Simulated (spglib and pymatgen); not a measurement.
Here is the system:

```
CELL_PARAMETERS angstrom
      3.90236    -6.87310     0.00000
      3.90236     6.87310     0.00000
      0.00000     0.00000    14.48061
ATOMIC_POSITIONS crystal
  Nb 0.66355 0.91125 0.37709
  Nb 0.33645 0.08875 0.87709
  Nb 0.08875 0.33645 0.37709
  Nb 0.91125 0.66355 0.87709
  I  0.25868 0.23218 0.03180
  I  0.74132 0.76782 0.53180
  I  0.76782 0.74132 0.03180
  I  0.23218 0.25868 0.53180
  I  0.26116 0.73884 0.45129
  I  0.73884 0.26116 0.95129
  I  0.50931 0.49069 0.80235
  I  0.49069 0.50931 0.30235
  I  0.74198 0.25802 0.46239
  I  0.25802 0.74198 0.96239
  I  0.98954 0.52262 0.72178
  I  0.01046 0.47738 0.22178
  I  0.47738 0.01046 0.72178
  I  0.52262 0.98954 0.22178
  I  0.99014 0.00986 0.79133
  I  0.00986 0.99014 0.29133
```

**Question.** Determine the space group and list the independent atoms.

**Answer.** Orthorhombic, point group mm2, Pearson symbol oS40; the primitive cell holds 20 atoms. Sites, in one of the equivalent choices of origin:

Space group Cmc2₁ (No. 36); a = 7.805 Å, b = 13.746 Å, c = 14.481 Å, α = 90.00°, β = 90.00°, γ = 90.00°

| atom | site | symmetry | x | y | z |
|---|---|---|---|---|---|
| Nb | 8b | 1 | 0.2874 | 0.3762 | 0.1229 |
| I | 8b | 1 | 0.2454 | 0.0133 | 0.4682 |
| I | 4a | m.. | 0.0000 | 0.2612 | 0.0487 |
| I | 4a | m.. | 0.0000 | 0.4907 | 0.1976 |
| I | 4a | m.. | 0.0000 | 0.7420 | 0.0376 |
| I | 8b | 1 | 0.2561 | 0.2665 | 0.2782 |
| I | 4a | m.. | 0.0000 | 0.0099 | 0.2087 |

Coordinates from mp-570044 of the Materials Project (computed, not measured). Analysis: spglib and pymatgen, 0.01 Å.
